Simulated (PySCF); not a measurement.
Gas-phase reaction: 3 WO2F2 + 6 F = 3 WOF4 + O3

Method: PySCF energies (xtb for GFN2) plus ideal-gas RRHO corrections (1 bar). † marks an energy on the PBE0/def2-TZVP geometry and frequencies; other levels use their own. MP2 freezes the core. Open shells (unrestricted): F (multiplicity 2); the rest are closed-shell singlets. GFN2 has no spin-polarisation term. Spin-orbit splitting is ignored; it lowers the true energy and changes the entropy of F. B3LYP is the form with VWN-RPA correlation. W: scalar-relativistic def2 core potential, no spin-orbit coupling. WO2F2: computed as isolated molecules; such fragments, hydroxides, amides, oligomers or adducts are transient or little studied in the gas. MP2 isn't extrapolated to the basis-set limit. Strong static correlation: O3. Warning, point group unlike the PBE0 one: WO2F2 (GFN2-xTB).

```csv
level,"ΔH°(298 K), kJ"
B3LYP/def2-TZVP†,___
GFN2-xTB,___
MP2/def2-SVP†,___
PBE/def2-TZVP†,-1745
PBE0/def2-SVP†,-1594
PBE0/def2-TZVP,-1533
r2SCAN/def2-TZVP†,-1637
LDA/def2-TZVP†,-2214
ωB97M-V/def2-TZVP†,___
```

Problem. Fill in the missing entries.

Solution. 
- B3LYP/def2-TZVP†, ΔH°(298 K), kJ: -1535
- GFN2-xTB, ΔH°(298 K), kJ: -2404
- MP2/def2-SVP†, ΔH°(298 K), kJ: -1489
- ωB97M-V/def2-TZVP†, ΔH°(298 K), kJ: -1573
